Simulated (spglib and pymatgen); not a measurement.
## Cs: a form to analyse

This cell was written in a non-standard basis with a shifted origin.

```cif
data_Cs4
_chemical_formula_sum 'Cs4'
_space_group_name_H-M_alt 'P 1'
_space_group_IT_number 1
_cell_length_a 8.98807
_cell_length_b 10.54740
_cell_length_c 14.56997
_cell_angle_alpha 43.621
_cell_angle_beta 51.911
_cell_angle_gamma 31.553
loop_
_space_group_symop_operation_xyz
  'x, y, z'
loop_
_atom_site_label
_atom_site_type_symbol
_atom_site_fract_x
_atom_site_fract_y
_atom_site_fract_z
_atom_site_occupancy
Cs1 Cs 0.18463 0.37540 0.37879 1
Cs2 Cs 0.70603 0.35400 0.87879 1
Cs3 Cs 0.20603 0.64348 0.58931 1
Cs4 Cs 0.68463 0.66488 0.08931 1
```

Question: Determine the space group and list the independent atoms.

Answer: Orthorhombic, point group mmm, Pearson symbol oP4; the primitive cell holds 4 atoms. Sites, in one of the equivalent choices of origin:

Space group Pbcm (No. 57); a = 5.519 Å, b = 10.052 Å, c = 8.988 Å, α = β = γ = 90.00°

| atom | site | symmetry | x | y | z |
|---|---|---|---|---|---|
| Cs | 4d | ..m | 0.7393 | 0.1053 | 0.2500 |

Structure: Materials Project mp-1182809, relaxed with DFT. Analysis: spglib and pymatgen, 0.01 Å.
